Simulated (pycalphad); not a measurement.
All values are pycalphad results on the COST 507 light-alloy database (1999) (1 atm), not direct measurements. These are 1990s assessments: newer ones move some temperatures and phases.

Molar enthalpy of Li-2.555Al (wt.%) in equilibrium (SER reference):

```csv
T (K),H (kJ/mol),phases
600,11.39,liquid
580,10.80,liquid
560,10.21,liquid
540,9.61,liquid
520,9.01,liquid
500,8.41,liquid
480,7.81,liquid
470,7.51,liquid
460,7.21,liquid
440,3.51,bcc + AL4LI9
430,3.21,bcc + AL4LI9
420,2.93,bcc + AL4LI9
400,2.36,bcc + AL4LI9
380,1.81,bcc + AL4LI9
360,1.27,bcc + AL4LI9
340,0.75,bcc + AL4LI9
320,0.24,bcc + AL4LI9
300,-0.26,bcc + AL4LI9
```

Cooling from 460 K to 440 K, across the freezing range, releases 3.7 kJ/mol, or 523 J/g. The slope is 30 J/(mol K) in the liquid and 29 J/(mol K) just below the solidus, where it includes any heat of precipitation. Liquidus 450 K, solidus 448 K. Changes were sought between steps of 10 K, so a narrower field can be missed.

Database names, with the compositions (at.%) that they take in these runs: AL4LI9: Li 69 Al 31.
